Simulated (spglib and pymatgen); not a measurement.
```cif
data_C2Hf4Tl2
_chemical_formula_sum 'Hf4 Tl2 C2'
_space_group_name_H-M_alt 'P63/mmc'
_space_group_IT_number 194
_space_group_name_Hall '-P 6c 2c'
_cell_length_a 3.32870
_cell_length_b 3.32870
_cell_length_c 14.72818
_cell_angle_alpha 90.000
_cell_angle_beta 90.000
_cell_angle_gamma 120.000
loop_
_atom_site_label
_atom_site_type_symbol
_atom_site_symmetry_multiplicity
_atom_site_Wyckoff_symbol
_atom_site_fract_x
_atom_site_fract_y
_atom_site_fract_z
_atom_site_occupancy
Hf1 Hf 4 f 0.33333 0.66667 0.08173 1
Tl1 Tl 2 d 0.66667 0.33333 0.25000 1
C1 C 2 a 0.00000 0.00000 0.00000 1
```

Question: Which lines does a powder of this crystal give with neutron radiation (λ = 1.5401 Å)?

Answer: Simulated powder pattern, neutron, λ = 1.5401 Å (kinematic, ideal powder, no thermal factors, coherent scattering alone; the 30 strongest lines at most, above 1 %, up to 2θ = 90°):

```json
[
 {"2θ (°)": "12.00", "d (Å)": "7.364", "I/Imax (%)": "11", "hkl": "(0002)"},
 {"2θ (°)": "24.14", "d (Å)": "3.682", "I/Imax (%)": "5.5", "hkl": "(0004)"},
 {"2θ (°)": "30.99", "d (Å)": "2.883", "I/Imax (%)": "4.5", "hkl": "(1 0 -1 0)"},
 {"2θ (°)": "33.34", "d (Å)": "2.684", "I/Imax (%)": "13", "hkl": "(1 0 -1 2)"},
 {"2θ (°)": "36.09", "d (Å)": "2.486", "I/Imax (%)": "100", "hkl": "(1 0 -1 3)"},
 {"2θ (°)": "36.57", "d (Å)": "2.455", "I/Imax (%)": "11", "hkl": "(0006)"},
 {"2θ (°)": "39.66", "d (Å)": "2.270", "I/Imax (%)": "6.6", "hkl": "(1 0 -1 4)"},
 {"2θ (°)": "48.66", "d (Å)": "1.869", "I/Imax (%)": "47", "hkl": "(1 0 -1 6)"},
 {"2θ (°)": "55.12", "d (Å)": "1.664", "I/Imax (%)": "52", "hkl": "(1 1 -2 0)"},
 {"2θ (°)": "56.63", "d (Å)": "1.623", "I/Imax (%)": "3.6", "hkl": "(1 1 -2 2)"},
 {"2θ (°)": "59.51", "d (Å)": "1.552", "I/Imax (%)": "4.3", "hkl": "(1 0 -1 8)"},
 {"2θ (°)": "61.03", "d (Å)": "1.517", "I/Imax (%)": "6.4", "hkl": "(1 1 -2 4)"},
 {"2θ (°)": "64.59", "d (Å)": "1.441", "I/Imax (%)": "1.3", "hkl": "(2 0 -2 0)"},
 {"2θ (°)": "65.52", "d (Å)": "1.423", "I/Imax (%)": "37", "hkl": "(1 0 -1 9)"},
 {"2θ (°)": "65.97", "d (Å)": "1.415", "I/Imax (%)": "4.2", "hkl": "(2 0 -2 2)"},
 {"2θ (°)": "67.67", "d (Å)": "1.383", "I/Imax (%)": "35", "hkl": "(2 0 -2 3)"},
 {"2θ (°)": "67.97", "d (Å)": "1.378", "I/Imax (%)": "25", "hkl": "(1 1 -2 6)"},
 {"2θ (°)": "70.02", "d (Å)": "1.342", "I/Imax (%)": "2.6", "hkl": "(2 0 -2 4)"},
 {"2θ (°)": "71.91", "d (Å)": "1.312", "I/Imax (%)": "4.6", "hkl": "(1 0 -1 10)"},
 {"2θ (°)": "76.57", "d (Å)": "1.243", "I/Imax (%)": "24", "hkl": "(2 0 -2 6)"},
 {"2θ (°)": "77.18", "d (Å)": "1.235", "I/Imax (%)": "3.0", "hkl": "(1 1 -2 8)"},
 {"2θ (°)": "77.72", "d (Å)": "1.227", "I/Imax (%)": "11", "hkl": "(0 0 0 12)"},
 {"2θ (°)": "85.45", "d (Å)": "1.135", "I/Imax (%)": "2.7", "hkl": "(2 0 -2 8)"},
 {"2θ (°)": "85.99", "d (Å)": "1.129", "I/Imax (%)": "1.8", "hkl": "(1 0 -1 12)"},
 {"2θ (°)": "88.56", "d (Å)": "1.103", "I/Imax (%)": "1.0", "hkl": "(1 1 -2 10)"},
 {"2θ (°)": "89.94", "d (Å)": "1.090", "I/Imax (%)": "1.7", "hkl": "(2 1 -3 0)"}
]
```

The structure is the DFT-relaxed one (GGA, GGA+U or r2SCAN) of Materials Project entry mp-1078712. Worked out with spglib and pymatgen to 0.01 Å.
